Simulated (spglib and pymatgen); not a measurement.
K$_{6}$Pb$_{2}$O$_{5}$: triclinic, a = 6.4062 Å, b = 7.6070 Å, c = 12.4544 Å, α = 78.85°, β = 84.13°, γ = 87.78°.

Problem. Compute d for (1 -2 2) and (212) and their interplanar angle.

Solution. d(1 -2 2) = 2.702 Å, d(212) = 2.845 Å, angle between normals 72.9°; both lie in the zone [-6 2 5].

Problem. Compute d for (-2 0 3) and (1 0 -1) and their interplanar angle.

Solution. d(-2 0 3) = 2.395 Å, d(1 0 -1) = 5.432 Å, angle between normals 170.4°; both lie in the zone [010].

Problem. Compute d for (1 -1 0) and (-1 0 1) and their interplanar angle.

Solution. d(1 -1 0) = 4.800 Å, d(-1 0 1) = 5.432 Å, angle between normals 129.1°; both lie in the zone [-1 -1 -1].

Structure: Materials Project mp-505187, relaxed with DFT. Worked out with spglib and pymatgen to 0.01 Å.
